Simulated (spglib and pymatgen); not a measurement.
```
CELL_PARAMETERS angstrom
      5.81726    -4.03796     0.00000
      5.81726     4.03796     0.00000
     -4.08448     0.00000     6.42693
ATOMIC_POSITIONS crystal
  Zr 0.02100 0.97900 0.25000
  Zr 0.97900 0.02100 0.75000
  Mo 0.50525 0.06347 0.24070
  Mo 0.49475 0.93653 0.75930
  Mo 0.93653 0.49475 0.25930
  Mo 0.06347 0.50525 0.74070
  O  0.33310 0.40920 0.83214
  O  0.66690 0.59080 0.16786
  O  0.59080 0.66690 0.66786
  O  0.40920 0.33310 0.33214
  O  0.34789 0.94947 0.28882
  O  0.65211 0.05053 0.71118
  O  0.05053 0.65211 0.21118
  O  0.94947 0.34789 0.78882
  O  0.20732 0.97806 0.57805
  O  0.79268 0.02194 0.42195
  O  0.02194 0.79268 0.92195
  O  0.97806 0.20732 0.07805
  O  0.68320 0.00940 0.06238
  O  0.31680 0.99060 0.93762
  O  0.99060 0.31680 0.43762
  O  0.00940 0.68320 0.56238
```

Q: Give the reciprocal lattice vectors (with 2π) and the volume of the Brillouin zone.

A: rows in 1/Å:
```
 0.5400  -0.7780   0.3432
 0.5400   0.7780   0.3432
 0.0000   0.0000   0.9776
```

Zone volume 0.8215 Å⁻³.

Q: How many irreducible k-points remain of a Γ-centred 7×7×7 mesh, with time reversal?

A: 100 of 343.

Coordinates from mp-559825 of the Materials Project (computed, not measured). (spglib and pymatgen; tolerance 0.01 Å.)
